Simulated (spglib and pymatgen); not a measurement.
## TbGaI in P-3m1

Space group P-3m1 (No. 164); a = 4.184 Å, b = 4.184 Å, c = 11.662 Å, α = 90.00°, β = 90.00°, γ = 120.00°

```tsv
atom	site	symmetry	x	y	z
Tb	2c	3m.	0.0000	0.0000	0.1729
Ga	2d	3m.	0.3333	0.6667	0.0293
I	2d	3m.	0.6667	0.3333	0.3453
```

The cell is strained by -2 % along [110]; perpendicular directions and fractional coordinates are kept.

### Question
Which space group has the crystal after this change?

### Answer
Monoclinic, point group 2/m (order 4, from 12), Pearson symbol mS12. Geometry alone; nothing is said of energy. Sites in one of the equivalent settings:

Space group C2/m (No. 12); a = 7.2473 Å, b = 4.1005 Å, c = 11.6625 Å, α = 90.00°, β = 90.00°, γ = 90.00°

```tsv
atom	site	symmetry	x	y	z
Tb	4i	m	0.0000	0.0000	0.1729
Ga	4i	m	0.3333	0.0000	0.0293
I	4i	m	0.3333	0.0000	0.6547
```

Coordinates from mp-1025099 of the Materials Project (computed, not measured). Analysis: spglib and pymatgen, 0.01 Å.
